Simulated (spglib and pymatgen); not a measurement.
CrIrO₄: one structure

```
CELL_PARAMETERS angstrom
      3.15128    -3.16799     0.00000
      3.15128     3.16799     0.00000
      0.00000     0.00000     3.06507
ATOMIC_POSITIONS crystal
  Cr 0.00000 0.00000 0.50000
  Ir 0.50000 0.50000 0.00000
  O  0.80925 0.80925 0.00000
  O  0.19075 0.19075 0.00000
  O  0.69826 0.30174 0.50000
  O  0.30174 0.69826 0.50000
```

Problem. Compute the reciprocal basis b1, b2, b3 (a_i·b_j = 2π δ_ij).

Solution. rows in 1/Å:
```
 0.9969  -0.9917   0.0000
 0.9969   0.9917   0.0000
 0.0000   0.0000   2.0499
```

Zone volume 4.053 Å⁻³.

Problem. How many irreducible k-points remain of a Γ-centred 5×5×7 mesh, with time reversal?

Solution. 36 of 175.

Structure: Materials Project mp-753633, relaxed with DFT. Analysis: spglib and pymatgen, 0.01 Å.
